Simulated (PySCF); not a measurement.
Gas-phase reaction: 4 B(CH3)3 → 4 BH2 + 2 C3H5 (allyl) + 3 C2H6

Method: PySCF energies plus ideal-gas RRHO corrections (1 bar). S°(298 K) at PBE0/def2-TZVP differs from the NASA 1993 table for BH2 (+14 J/mol/K), C3H5 (allyl) (-17 J/mol/K); whether the harmonic model or the table's entry is off was not settled. † marks an energy on the PBE0/def2-TZVP geometry and frequencies; other levels use their own. MP2 and CCSD(T) freeze the core. 6-31G* has spherical d functions here. Open shells (unrestricted): BH2 (multiplicity 2), C3H5 (allyl) (multiplicity 2); the rest are closed-shell singlets. Methyl groups turn as free rotors in B(CH3)3. MP2 isn't extrapolated to the basis-set limit; its ΔH°(298 K) is 1870.4 kJ in def2-SVP and 1903.2 kJ in def2-TZVPP. CCSD(T) isn't extrapolated to the basis-set limit. The harmonic model lacks anharmonicity and excited electronic states, which grow with temperature; levels with a mode under 35 cm⁻¹ are left out. Internal rotation in C2H6 is treated as a harmonic vibration of one conformer, which makes the entropy rough. Warning, spin contamination: C3H5 (allyl) (CCSD(T)/def2-SVP†, HF/6-31G*, HF/def2-TZVP†, MP2/def2-TZVPP†).

```json
[
 {"level": "CCSD(T)/def2-SVP†", "ΔE electronic, kJ": "1839", "ΔH°(298 K), kJ": "1774", "ΔS°(298 K), J/K": "704", "ΔG°(1200 K), kJ": "915"},
 {"level": "HF/6-31G*", "ΔE electronic, kJ": "1439", "ΔH°(298 K), kJ": "1361", "ΔS°(298 K), J/K": "711", "ΔG°(1200 K), kJ": "486"},
 {"level": "HF/def2-TZVP†", "ΔE electronic, kJ": "1416", "ΔH°(298 K), kJ": "1351", "ΔS°(298 K), J/K": "704", "ΔG°(1200 K), kJ": "492"},
 {"level": "M06-2X/def2-TZVP†", "ΔE electronic, kJ": "1901", "ΔH°(298 K), kJ": "1835", "ΔS°(298 K), J/K": "704", "ΔG°(1200 K), kJ": "977"},
 {"level": "MP2/def2-TZVPP†", "ΔE electronic, kJ": "1968", "ΔH°(298 K), kJ": "1903", "ΔS°(298 K), J/K": "704", "ΔG°(1200 K), kJ": "1045"},
 {"level": "PBE0/def2-QZVP†", "ΔE electronic, kJ": "1897", "ΔH°(298 K), kJ": "1832", "ΔS°(298 K), J/K": "704", "ΔG°(1200 K), kJ": "973"},
 {"level": "PBE0/def2-SVP†", "ΔE electronic, kJ": "1935", "ΔH°(298 K), kJ": "1870", "ΔS°(298 K), J/K": "704", "ΔG°(1200 K), kJ": "1011"},
 {"level": "r2SCAN/def2-TZVP†", "ΔE electronic, kJ": "1854", "ΔH°(298 K), kJ": "1789", "ΔS°(298 K), J/K": "704", "ΔG°(1200 K), kJ": "931"},
 {"level": "ωB97M-V/def2-TZVP†", "ΔE electronic, kJ": "1954", "ΔH°(298 K), kJ": "1889", "ΔS°(298 K), J/K": "704", "ΔG°(1200 K), kJ": "1030"},
 {"level": "ωB97X-V/def2-TZVP†", "ΔE electronic, kJ": "1930", "ΔH°(298 K), kJ": "1865", "ΔS°(298 K), J/K": "704", "ΔG°(1200 K), kJ": "1006"}
]
```
ΔH° is lowest at HF/def2-TZVP† and highest at MP2/def2-TZVPP†. No reference value is set beside these.
